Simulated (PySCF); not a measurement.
Gas-phase reaction: 2 SbF3 ⇌ 2 Sb + 3 F2

Energies from PySCF, thermal terms from the rigid-rotor harmonic-oscillator model, ideal gas at 1 bar. † marks an energy on the PBE0/def2-TZVP geometry and frequencies. MP2 and CCSD(T) freeze the core. Open shells (unrestricted): Sb (multiplicity 4); the rest are closed-shell singlets. B3LYP is the form with VWN-RPA correlation. Sb: scalar-relativistic def2 core potential, no spin-orbit coupling. MP2 isn't extrapolated to the basis-set limit. CCSD(T) isn't extrapolated to the basis-set limit.

```tsv
level	ΔH°(298 K), kJ
B3LYP/def2-TZVP†	?
BLYP/def2-TZVP†	?
CCSD(T)/def2-SVP†	1893
MP2/def2-SVP†	2000
PBE0/def2-QZVP†	2193
r2SCAN/def2-TZVP†	?
LDA/def2-TZVP†	2325
```

Q: Complete the blanks.

A: 
- B3LYP/def2-TZVP†, ΔH°(298 K), kJ: 2184
- BLYP/def2-TZVP†, ΔH°(298 K), kJ: 2156
- r2SCAN/def2-TZVP†, ΔH°(298 K), kJ: 2191
